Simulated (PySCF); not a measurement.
Gas-phase reaction: 2 Al(CH3)2NH2 + 4 CH = 2 Al + 2 HCN + 3 C2H6

Energies from PySCF, thermal terms from the rigid-rotor harmonic-oscillator model, ideal gas at 1 bar. † marks an energy on the PBE0/def2-TZVP geometry and frequencies; other levels use their own. Open shells (unrestricted): CH (multiplicity 2, electronic degeneracy 4), Al (multiplicity 2, electronic degeneracy 6); the rest are closed-shell singlets. Spin-orbit splitting is ignored; it lowers the true energy and changes the entropy of CH, Al. Methyl groups turn as free rotors in Al(CH3)2NH2. Al(CH3)2NH2: computed as isolated molecules; such fragments, hydroxides, amides, oligomers or adducts are transient or little studied in the gas. The harmonic model lacks anharmonicity and excited electronic states, which grow with temperature; levels with a mode under 35 cm⁻¹ are left out. Internal rotation in C2H6 is treated as a harmonic vibration of one conformer, which makes the entropy rough. Warning, spin contamination: CH (BLYP/def2-TZVP†, M06-2X/def2-TZVP†, PBE0/def2-QZVP†, PBE0/def2-SVP†, PBE0/def2-TZVP).

ΔH° and ΔS° at 298 K: BLYP/def2-TZVP† -1488 kJ, -5 J/K; M06-2X/def2-TZVP† -1429 kJ, -5 J/K; PBE0/def2-QZVP† -1471 kJ, -5 J/K; PBE0/def2-SVP† -1539 kJ, -5 J/K; PBE0/def2-TZVP -1488 kJ, -5 J/K.

**Question.** With the heat capacities included, give log10 K (1 bar) at 500, 600, 1600, 2000, 2500 K from BLYP/def2-TZVP†, M06-2X/def2-TZVP†, PBE0/def2-QZVP†, PBE0/def2-SVP†, PBE0/def2-TZVP.

**Answer.** 
```
T (K)  BLYP/def2-TZVP†  M06-2X/def2-TZVP†  PBE0/def2-QZVP†  PBE0/def2-SVP†  PBE0/def2-TZVP
-----  ---------------  -----------------  ---------------  --------------  --------------
500              154.7              148.5            152.9           160.1           154.7
600              128.5              123.4            127.0           133.0           128.5
1600              46.0               44.0             45.4            47.6            46.0
2000              36.0               34.5             35.6            37.4            36.0
2500              28.1               26.8             27.7            29.1            28.1
```
